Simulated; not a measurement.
The program is run on Fe2O3 (R-3c, 10 atoms in the cell), and the run fails. The aim is a self-consistent single point with DFT, PBE, plane waves, PAW files.

Cell that was meant: a = 5.3702 Å, b = 5.3702 Å, c = 5.3702 Å, α = 55.68°, β = 55.68°, γ = 55.68°.

Part of the input:

Input for a build of the program from before 0.2:
```yaml
    - { symbol: O, position: [0.750000, 0.055400, 0.444600] }
    - { symbol: O, position: [0.250000, 0.944600, 0.555400] }
basis:
  ecutwfc: 40
kpoints:
  mp_grid: { grid: [4, 4, 4] }
hamiltonian:
```

Log, with long lists cut:

```
Error: inconsistent input (basis.ecutwfc, kpoints): the smallest per-k basis, n_pw = 51 plane waves (k-point 9, counted from 0 among those solved), caps n_bands there and cannot host the net starting moment |Σ_I m_I| = 16.0000 μB: with N_el = 100 the majority spin channel must hold (N_el + |M|)/2 = 58.0000 electrons at no more than one per band — at least 58 bands (51 bands cap the reachable moment at 2·n_bands − N_el = 2.0000 μB); raise basis.ecutwfc until the smallest per-k basis, which caps the automatic band count, holds at least 58 plane waves or lower the seeds (crystal.atoms[].spin / magnetization.per_species / magnetization.initial_magnetization)
```

### Question
From the messages shown, name the fault and mend the input.

### Answer
The fault is this: a cutoff meant in Ry typed as a bare number, read as eV; here the program stops on it instead of giving results. To fix it, convert the value to the unit that the key expects. The program stopped before any SCF iteration.

The sound input it was made from differs as follows (other fixes are possible):
```diff
-  ecutwfc: 40
+  ecutwfc: 30.9 Ry
```

With that input, the run converged, with 29 iterations in all over 2 SCF loops: free energy E − TS (on the zero of these files) -21322.6222 eV; Fermi level (on the code's own zero) 11.89 eV; pressure -1.61 GPa; largest force (vector length) 0.896 eV/Å; size of the cell's spin moment 13.29 μB (DFT, PBE, plane waves, PAW files).

On the sound input: the starting cell comes from a database of computed structures (which also holds hypothetical and non-ambient phases and stackings), without a prior relaxation at this level. Its lattice was rescaled by a random factor within 2.5 % of one. The magnetic order is the one reached from the typed start; others were not searched systematically. The program warned that, by what it read of turns of the moments, another magnetic order lies lower. The program's pressure includes its estimate of the finite-basis (Pulay) stress. Without the estimate this run gives -2.18 GPa.
